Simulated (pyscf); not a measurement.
Optimised with ωB97X-D3(BJ)/def2-SVP in PySCF.

**Question.** Estimate by transition-state theory the rate constant of HO–SiH₂–O–SiH₃ + H• → •O–SiH₂–O–SiH₃ + H₂ (doublet surface; H–O broken, H–H formed) at 1200 K, with ωB97M-D3(BJ)/def2-TZVP energies (ideal gas, 1 atm, RRHO with modes under 100 cm⁻¹ raised to 100, one conformer, R ln 2 for chiral ones without a mode under 150 cm⁻¹; no tunnelling).

**Answer.** The electronic barrier is 19.4 kcal/mol and the thermal terms add +25.7, so ΔG‡ = 45.1 kcal/mol. With k_BT/h = 2.50e+13 s⁻¹ and RT = 2.385 kcal/mol, and a volume of 1.64e-19 cm³ per molecule at 1 atm, k = 2.5e-14 cm³ molecule⁻¹ s⁻¹. Wigner's tunnelling factor for 973i cm⁻¹ would be 1.06. A shift of 1 kcal/mol in the barrier changes k by a factor 1.5. •O–SiH₂–O–SiH₃ lies 24.8 kcal/mol over its isomer HO–SiH₂–O–SiH₂• (electronic energy, ωB97M-D3(BJ)/def2-TZVP). This is the saddle that the search found; another between the same sides may lie lower. The angle at the transferred H is 159°.
